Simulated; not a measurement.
A user runs the unnamed code on LaSb (P1, 2 atoms in the cell) and asks whether the run is sound. The aim is a self-consistent single point with DFT, PBE, plane waves, default PAW files.

Cell that was meant: a = 3.9329 Å, b = 3.9329 Å, c = 3.9329 Å, α = 90.00°, β = 90.00°, γ = 90.00°.

Part of the input:

Input for the unnamed code:
```yaml
  xc: pbe
  pseudopotentials: { kind: paw }
scf:
  occupations: { method: cold, width: 1.36 }
output:
  forces: true
  eigenvalues: true
```

Log, with long lists cut:

```
WARN dft: RAYON_NUM_THREADS=1 ignored (pool sized by the plan → 1); use --threads N
   [... lines left out ...]
Symmetry: 1 space group operations
Space group: P1 (ITA 1), of the structure as read, at distance tolerance 3.9e-5 Å
k-points: 36 of 64 (time reversal used)
Initial density: superposition of atomic densities (neutral atoms: chi_scale 0, normalization atom), corrected by the library's trained network
Initial wavefunctions: pseudopotential atomic-orbital guess
Eigensolver: davidson
Functional: x = pbe(κ = 0.804, μ = 0.2195149727645171), c = pbe(β = 0.06672455060314922)
SCF iter   1: F=—  HF=-12736.670012 eV  |F-HF|=—  |Δ(HF+E_count)|=         —  Δρ=7.46e-3  dr2=3.14e-2  ethr=1.77e-3  ⟨swp⟩=4.9  Hψ=6302  notcnv=0
all-band conjugate gradients solve this SCF's bands
automatic band count: the SCF goes on with 25 bands, as 19 were too few: the levels above may hold too much charge
preconditioner: auto → Kerker (q_TF=auto, 2.368 Å⁻¹)
   [... lines left out ...]
SCF iter   5: F=—  HF=-12736.664384 eV  |F-HF|=—  |Δ(HF+E_count)|=   1.42e-5  S|Δr|=    0.00e0  Δρ=1.05e-4  dr2=5.11e-6  ethr=4.97e-7  ⟨swp⟩=2.3  Hψ=1470  notcnv=0
SCF iter   6: F=—  HF=-12736.664397 eV  |F-HF|=—  |Δ(HF+E_count)|=   1.29e-5  S|Δr|=    0.00e0  Δρ=1.97e-5  dr2=3.10e-7  ethr=1.97e-8  ⟨swp⟩=2.0  Hψ=1359  notcnv=0
SCF iter   7: F=-12736.664397 eV  HF=-12736.664397 eV  |F-HF|=2.33e-8  |Δ(HF+E_count)|=   7.93e-9  S|Δr|=    0.00e0  Δρ=7.79e-6  dr2=3.24e-8  ethr=3.85e-10  ⟨swp⟩=5.6  Hψ=3561  notcnv=0
SCF 1 converged in 7 iterations: F = -12736.664397 eV  dr2 = 3.24e-8
Stability not checked (fill_not_monotonic)
Free energy (F): -12736.664397 eV
Internal energy: -12736.535478 eV  (E = F + TS)
E sigma→0 (E₀):  -12736.621424 eV
Entropy (-TS):   -0.128919 eV (-64.459 meV/atom)
Fermi energy:    11.815923 eV
--- Forces (eV/Å), atoms counted from 1 ---
  atom   1  La     0.23356621     0.19699919     0.02537368
  atom   2  Sb    -0.23356943    -0.19700211    -0.02537428
--- Stress (GPa, compression-positive) ---
        1.496988       0.171514       0.022034
        0.171514       1.551093       0.018559
        0.022034       0.018559       1.679488
  P = ⅓ Tr σ = 1.5759 GPa (15.759 kbar)
  The stress holds the Pulay correction. Without it, at fixed plane waves, as pw.x and ABINIT print it: P = 1.5587 GPa
```

**Question.** Is anything amiss in this input, and did it matter?

**Answer.** The run is not sound. The fault is a smearing width that is far too large. A width of many tenths of an electronvolt moves electrons far across the Fermi level or the gap, and the free energy and its derivatives carry a large smearing term. To fix it, use a width small against the gap or band features. The run converged in 7 iterations without an error; against the sound input the free energy falls by 43.4 meV/atom, the pressure goes from 1.35 to 1.58 GPa and the largest force goes from 0.217 to 0.307 eV/Å.

An input that runs soundly differs in these lines (not the only fix; some lines may just follow from the change or write a value another way):
```diff
-  occupations: { method: cold, width: 1.36 }
+  occupations: { method: cold, width: 0.272 }
```

With that input, the run converged in 7 iterations: free energy E − TS (on the zero of these files) -12736.5775 eV; Fermi level (on the code's own zero) 11.70 eV; pressure 1.35 GPa; largest force (vector length) 0.217 eV/Å (DFT, PBE, plane waves, default PAW files).

On the sound input: the starting cell was generated: these elements placed on a structure prototype, without a prior relaxation; it need not be a known phase or ordering of this composition. Its atoms were displaced at random. The unnamed code's pressure includes its estimate of the finite-basis (Pulay) stress. Without a gap this mesh is coarse (it stands for a supercell whose shortest vector is 16 Å).
